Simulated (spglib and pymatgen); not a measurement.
Space group Imma (No. 74); a = 7.6131 Å, b = 11.1707 Å, c = 6.5788 Å, α = β = γ = 90.00°

| atom | site | symmetry | x | y | z |
|---|---|---|---|---|---|
| Fe | 4a | 2/m.. | 0.0000 | 0.0000 | 0.0000 |
| Fe | 4c | .2/m. | 0.2500 | 0.2500 | 0.2500 |
| H | 16j | 1 | 0.1037 | 0.0886 | 0.6208 |
| O | 8h | m.. | 0.0000 | 0.0642 | 0.7006 |
| F | 16j | 1 | 0.2087 | 0.1253 | 0.0476 |
| F | 4e | mm2 | 0.0000 | 0.2500 | 0.3347 |

Q: What layers does a cut along (001) meet, and what is the surface unit cell?

A: Surface mesh 7.613 Å × 11.171 Å, angle 90.0°, area 85.04 Å². The stacking repeats (up to a lateral shift) every 3.289 Å. Layers (atoms within 0.1 Å grouped), per mesh:

```csv
layer,height (Å),atoms,gap to next (Å)
1,0.00,F4,0.31
2,0.31,Fe2,0.31
3,0.63,F4,0.48
4,1.11,H4,0.29
5,1.40,F,0.23
6,1.63,O2,0.32
7,1.96,Fe2,0.32
8,2.28,O2,0.23
9,2.52,F,0.29
10,2.81,H4,0.48
```

Coordinates from mp-758075 of the Materials Project (computed, not measured). (spglib and pymatgen; tolerance 0.01 Å.)
